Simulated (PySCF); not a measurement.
Gas-phase reaction: 2 Al(OH)₃ + O₂ → 2 AlO + 6 OH

Computed with PySCF (xtb for GFN2) and rigid-rotor harmonic-oscillator thermochemistry at 1 bar. † marks an energy on the PBE0/def2-TZVP geometry and frequencies; other levels use their own. 6-31G* has spherical d functions here. Open shells (unrestricted): O₂ (multiplicity 3), AlO (multiplicity 2), OH (multiplicity 2, electronic degeneracy 4); the rest are closed-shell singlets. GFN2 has no spin-polarisation term. Spin-orbit splitting is ignored; it lowers the true energy and changes the entropy of OH. B3LYP is the form with VWN-RPA correlation. Al(OH)₃: computed as isolated molecules; such fragments, hydroxides, amides, oligomers or adducts are transient or little studied in the gas. The harmonic model lacks anharmonicity and excited electronic states, which grow with temperature; levels with a mode under 35 cm⁻¹ are left out.

ΔH° and ΔS° at 298 K: B3LYP/6-31G* 2216 kJ, 727 J/K; B3LYP/def2-TZVP† 2244 kJ, 728 J/K; BLYP/def2-TZVP† 2210 kJ, 728 J/K; GFN2-xTB 2814 kJ, 717 J/K; M06-2X/def2-TZVP† 2392 kJ, 728 J/K.

### Question
With the heat capacities included, give log10 K (1 bar) at 1000, 1400, 1600, 1800, 2000 K from B3LYP/6-31G*, B3LYP/def2-TZVP†, BLYP/def2-TZVP†, GFN2-xTB, M06-2X/def2-TZVP†.

### Answer
| T (K) | B3LYP/6-31G* | B3LYP/def2-TZVP† | BLYP/def2-TZVP† | GFN2-xTB | M06-2X/def2-TZVP† |
|---|---|---|---|---|---|
| 1000 | -78.1 | -79.5 | -77.7 | -110.1 | -87.2 |
| 1400 | -45.3 | -46.4 | -45.1 | -68.5 | -51.9 |
| 1600 | -35.2 | -36.1 | -35.0 | -55.6 | -40.9 |
| 1800 | -27.3 | -28.1 | -27.1 | -45.6 | -32.4 |
| 2000 | -21.0 | -21.8 | -20.9 | -37.6 | -25.6 |
